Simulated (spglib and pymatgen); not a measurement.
SmGeIr in Pnma

Space group Pnma (No. 62); a = 7.067 Å, b = 4.381 Å, c = 7.543 Å, α = β = γ = 90.00°

| atom | site | symmetry | x | y | z |
|---|---|---|---|---|---|
| Sm | 4c | .m. | 0.0047 | 0.7500 | 0.3103 |
| Ge | 4c | .m. | 0.2995 | 0.2500 | 0.3940 |
| Ir | 4c | .m. | 0.1576 | 0.2500 | 0.0700 |

In the conventional cell, repeated periodically, the Sm atom at (0.0047, 0.7500, 0.3103) of the first cell is replaced by Sc; no atom relaxes.

**Question.** Give the symmetry of the changed crystal and its independent sites.

**Answer.** Monoclinic, point group m (order 2, from 8), Pearson symbol mP12. (No energy is implied.) Sites in one of the equivalent settings:

Space group Pm (No. 6); a = 7.067 Å, b = 4.381 Å, c = 7.543 Å, α = β = γ = 90.00°

| atom | site | symmetry | x | y | z |
|---|---|---|---|---|---|
| Sm | 1a | m | 0.4953 | 0.0000 | 0.8103 |
| Sm | 1b | m | 0.5047 | 0.5000 | 0.1897 |
| Sc | 1b | m | 0.0047 | 0.5000 | 0.3103 |
| Sm | 1a | m | 0.9953 | 0.0000 | 0.6897 |
| Ge | 1a | m | 0.7996 | 0.0000 | 0.1060 |
| Ge | 1b | m | 0.2005 | 0.5000 | 0.8940 |
| Ge | 1b | m | 0.7005 | 0.5000 | 0.6060 |
| Ge | 1a | m | 0.2995 | 0.0000 | 0.3940 |
| Ir | 1a | m | 0.6576 | 0.0000 | 0.4300 |
| Ir | 1b | m | 0.3424 | 0.5000 | 0.5700 |
| Ir | 1b | m | 0.8424 | 0.5000 | 0.9300 |
| Ir | 1a | m | 0.1576 | 0.0000 | 0.0700 |

Structure: Materials Project mp-1208649, relaxed with DFT. (spglib and pymatgen; tolerance 0.01 Å.)
